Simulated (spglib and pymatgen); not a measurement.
Space group Pmm2 (No. 25); a = 3.2625 Å, b = 4.2496 Å, c = 7.3728 Å, α = β = γ = 90.00°

```csv
atom,site,symmetry,x,y,z
Sc,1a,mm2,0.0000,0.0000,0.0031
Sc,1b,mm2,0.0000,0.5000,0.4979
Ga,1d,mm2,0.5000,0.5000,0.8366
Ga,1d,mm2,0.5000,0.5000,0.1767
Ga,1c,mm2,0.5000,0.0000,0.6555
Cu,1c,mm2,0.5000,0.0000,0.3301
```

Problem. Describe the stacking of atomic layers parallel to (001) and the surface mesh of an ideal cut.

Solution. Surface mesh 3.262 Å × 4.250 Å, angle 90.0°, area 13.86 Å². The stacking repeats (up to a lateral shift) every 7.373 Å. Layers (atoms within 0.1 Å grouped), per mesh:

```csv
layer,height (Å),atoms,gap to next (Å)
1,0.00,Ga,1.23
2,1.23,Sc,1.28
3,2.51,Ga,1.13
4,3.64,Cu,1.24
5,4.88,Sc,1.16
6,6.04,Ga,1.33
```

Coordinates from mp-1219423 of the Materials Project (computed, not measured). Analysis: spglib and pymatgen, 0.01 Å.
